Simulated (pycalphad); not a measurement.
CALPHAD calculation (pycalphad, COST 507 light-alloy database (1999)), 1 atm. The data set is of 1999 and partly superseded.

Sn-3.85Zn (at.%): equilibrium cooling sequence

| T (K) | phases above | phases below |
|---|---|---|
| 494.6 | liquid | bct (Sn) + liquid |
| 471.7 | bct (Sn) + liquid | bct (Sn) + hcp (Zn) |

Changes were sought between steps of 10 K, so a narrower field can be missed.
